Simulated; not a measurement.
Gas-phase reaction in SMILES: N#CC#N + 7 [H][H] (H2) -> 2 C (CH4) + 2 N (NH3)

Wanted: energy of full hydrogenation (enthalpy at 298 K), in kcal/mol. Conventions: 6-311+G** with 5d; LANL2DZ all-electron up to Ne; non-relativistic; no spin-orbit coupling; dispersion terms only where a functional's name holds one; 6-31G* and kin with 6d, 5d where marked. Ab initio and DFT rows: single points at B3LYP-D3(BJ) geometries, with unscaled harmonic terms from B3LYP/6-31G* at its own minima.

Measured values: Active Thermochemical Tables 1.112 (ions: stationary electron), as tabulated in the package chemicals; they hold spin-orbit and core effects, anharmonicity. 

Value to compare with, the measured value: -131.5 kcal/mol.

| level | program | energy of full hydrogenation (enthalpy at 298 K) (kcal/mol) | error |
|---|---|---|---|
| B3LYP/STO-3G | unnamed code | -128.5 | 3.0 |
| B3LYP/3-21G | unnamed code | -106.8 | 24.7 |
| B3LYP/LANL2DZ | unnamed code | -146.3 | -14.8 |
| B3LYP/6-31G | unnamed code | -125.9 | 5.6 |
| B3LYP/6-31G* | unnamed code | -119.5 | 12.0 |
| B3LYP/6-31+G* | unnamed code | -129.1 | 2.4 |
| B3LYP/6-31G** | unnamed code | -125.6 | 5.9 |
| B3LYP/def2-SVP | unnamed code | -129.2 | 2.3 |
| B3LYP/cc-pVDZ | unnamed code | -124.5 | 7.0 |
| B3LYP/6-311+G** | unnamed code | -131.0 | 0.5 |
| B3LYP/def2-TZVPD | unnamed code | -128.3 | 3.2 |

Among the 10 habitual levels, B3LYP/3-21G lies farthest from the measured value (24.7 kcal/mol) and B3LYP/6-311+G** nearest (0.5); 9 of 10 lie above it, and their mean absolute error is 7.8 kcal/mol, the median 5.8. One case shows no general order.

The sets are all those run for this method; runs whose electronic state is in doubt are left out.
